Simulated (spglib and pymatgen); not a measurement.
Sm$_{4}$Mg$_{7}$Ge$_{6}$: a form to analyse

```
CELL_PARAMETERS angstrom
      8.27247    -2.20657     0.00000
      8.27247     2.20657     0.00000
     -6.66089     0.00000    10.54129
ATOMIC_POSITIONS crystal
  Sm 0.73340 0.73340 0.61330
  Sm 0.26660 0.26660 0.38670
  Sm 0.63010 0.63010 0.83880
  Sm 0.36990 0.36990 0.16120
  Mg 0.95950 0.95950 0.86060
  Mg 0.04050 0.04050 0.13940
  Mg 0.93690 0.93690 0.60260
  Mg 0.06310 0.06310 0.39740
  Mg 0.30980 0.30980 0.84730
  Mg 0.69020 0.69020 0.15270
  Mg 0.50000 0.50000 0.50000
  Ge 0.87900 0.87900 0.34680
  Ge 0.12100 0.12100 0.65320
  Ge 0.85030 0.85030 0.97920
  Ge 0.14970 0.14970 0.02080
  Ge 0.38900 0.38900 0.68640
  Ge 0.61100 0.61100 0.31360
```

Task: Give the reciprocal lattice vectors (with 2π) and the volume of the Brillouin zone.

Result: rows in 1/Å:
```
 0.3798  -1.4237   0.2400
 0.3798   1.4237   0.2400
 0.0000   0.0000   0.5961
```

Zone volume 0.6446 Å⁻³.

Task: Reduce the Γ-centred 5×5×2 Monkhorst–Pack mesh by symmetry and time reversal: how many points are left?

Result: 18 of 50.

Coordinates from mp-1105656 of the Materials Project (computed, not measured). Worked out with spglib and pymatgen to 0.01 Å.
